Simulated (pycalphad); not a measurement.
Source of the numbers: pycalphad with the COST 507 light-alloy database (1999); pressure 1 atm. The database dates from 1999; later assessments differ in places, in temperatures and in the compounds included. Phase fractions are per mole of atoms.

### Question
Give the equilibrium state of Sn-0.7362Al (wt.%) at 67 °C.

### Answer
```
T = 340.00 K, P = 101325 Pa, N = 1 mol of atoms
G = -17233 J/mol, H = 1154 J/mol, S = 54.08 J/(mol K)  (SER reference)
chemical potentials (J/mol): Sn -17479, Al -9691
phase             fraction      x(Sn)      x(Al)
BCT_A5              0.9690     0.9994   0.000601
FCC_A1              0.0310   1.19e-07     1.0000
```

### Question
Give the equilibrium state of Sn-0.7362Al (wt.%) at 247 °C.

### Answer
liquid, fraction 0.993, with 0.57 Al wt.%; fcc, fraction 0.007, with 99.98 Al wt.%.

FCC_A1 is fcc; BCT_A5 is bct (Sn).
